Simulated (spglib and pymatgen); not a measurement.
GdTl structure problem

```
GdTl
1.0
    3.81356     0.00000     0.00000
    0.00000     3.81356     0.00000
    0.00000     0.00000     3.81356
Gd Tl
1 1
Cartesian
  0.00000   0.00000   0.00000
  1.90678   1.90678   1.90678
```

### Question
Give the reciprocal lattice vectors (with 2π) and the volume of the Brillouin zone.

### Answer
rows in 1/Å:
```
1.6476  0.0000  0.0000
0.0000  1.6476  0.0000
0.0000  0.0000  1.6476
```

Zone volume 4.472 Å⁻³.

### Question
How many irreducible k-points remain of a Γ-centred 6×6×6 mesh, with time reversal?

### Answer
20 of 216.

### Question
Which high-symmetry points and path would a band plot use?

### Answer
One answer among several that fit: the path of Hinuma et al. (seekpath, lattice type cP2): Γ–X, X–M, M–Γ, Γ–R, R–X, R–M.

```
point      k1      k2      k3
-----  ------  ------  ------
Γ      0.0000  0.0000  0.0000
X      0.0000  0.5000  0.0000
M      0.5000  0.5000  0.0000
R      0.5000  0.5000  0.5000
```

Coordinates from mp-19966 of the Materials Project (computed, not measured). Worked out with spglib and pymatgen to 0.01 Å.
